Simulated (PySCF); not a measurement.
Gas-phase reaction: 2 HCl + 4 CCl2 → CH2Cl + 3 CCl3

Method: PySCF energies plus ideal-gas RRHO corrections (1 bar). † marks an energy on the PBE0/def2-TZVP geometry and frequencies; other levels use their own. CCSD(T) freezes the core. 6-31G* has spherical d functions here. Open shells (unrestricted): CH2Cl (multiplicity 2), CCl3 (multiplicity 2); the rest are closed-shell singlets. B3LYP is the form with VWN-RPA correlation. CH2Cl: computed as isolated molecules; such fragments, hydroxides, amides, oligomers or adducts are transient or little studied in the gas. CCSD(T) isn't extrapolated to the basis-set limit; its ΔH°(298 K) is -423.4 kJ in def2-SVP and -381.1 kJ in def2-TZVPP. The harmonic model lacks anharmonicity and excited electronic states, which grow with temperature; levels with a mode under 35 cm⁻¹ are left out. Warning, large T1 diagnostic: CCl2 (CCSD(T)/def2-TZVPP†). Warning, point group unlike the PBE0 one: CH2Cl (B3LYP/6-31G*, HF/6-31G*).

```csv
level,"ΔE electronic, kJ","ΔH°(298 K), kJ","ΔS°(298 K), J/K","ΔG°(1600 K), kJ"
B3LYP/6-31G*,-492,-462,-276,-30
B3LYP/def2-TZVP†,-435,-407,-281,32
BLYP/def2-TZVP†,-366,-338,-281,101
CCSD(T)/def2-TZVPP†,-409,-381,-281,58
HF/6-31G*,-622,-590,-283,-143
M06-2X/def2-TZVP†,-468,-440,-281,-1
r2SCAN/def2-TZVP†,-515,-487,-281,-48
LDA/def2-TZVP†,-552,-524,-281,-85
```
ΔH° is lowest at HF/6-31G* and highest at BLYP/def2-TZVP†. No reference value is set beside these.
